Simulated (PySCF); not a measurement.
Gas-phase reaction: 2 In(CH3)2NH2 + 2 CH3C(CH3)2CH3 → 2 In(CH3)3 + C2H4 + 2 (CH3)3N

Computed with PySCF and rigid-rotor harmonic-oscillator thermochemistry at 1 bar. † marks an energy on the PBE0/def2-TZVP geometry and frequencies. MP2 and CCSD(T) freeze the core. All species are closed-shell singlets. B3LYP is the form with VWN-RPA correlation. In: scalar-relativistic def2 core potential, no spin-orbit coupling. Methyl groups turn as free rotors in In(CH3)2NH2, In(CH3)3. In(CH3)2NH2: computed as isolated molecules; such fragments, hydroxides, amides, oligomers or adducts are transient or little studied in the gas. MP2 isn't extrapolated to the basis-set limit; its ΔH°(298 K) is 392.6 kJ in def2-SVP and 393.9 kJ in def2-TZVPP. CCSD(T) isn't extrapolated to the basis-set limit. The harmonic model lacks anharmonicity and excited electronic states, which grow with temperature; levels with a mode under 35 cm⁻¹ are left out. Internal rotation in CH3C(CH3)2CH3, (CH3)3N is treated as a harmonic vibration of one conformer, which makes the entropy rough. Soft modes under 120 cm⁻¹ make the harmonic entropy rough for In(CH3)2NH2, In(CH3)3.

ΔH° and ΔS° at 298 K: B3LYP/def2-TZVP† 309 kJ, 170 J/K; CCSD(T)/def2-SVP† 362 kJ, 170 J/K; HF/def2-TZVP† 309 kJ, 170 J/K; MP2/def2-TZVPP† 394 kJ, 170 J/K.

Q: With the heat capacities included, give log10 K (1 bar) at 500, 600, 1200, 1600, 1800 K from B3LYP/def2-TZVP†, CCSD(T)/def2-SVP†, HF/def2-TZVP†, MP2/def2-TZVPP†.

A: 
```
T (K)  B3LYP/def2-TZVP†  CCSD(T)/def2-SVP†  HF/def2-TZVP†  MP2/def2-TZVPP†
-----  ----------------  -----------------  -------------  ---------------
500               -23.6              -29.1          -23.6            -32.4
600               -18.3              -23.0          -18.3            -25.7
1200               -5.5               -7.8           -5.5             -9.2
1600               -2.5               -4.2           -2.5             -5.2
1800               -1.5               -3.0           -1.5             -3.9
```
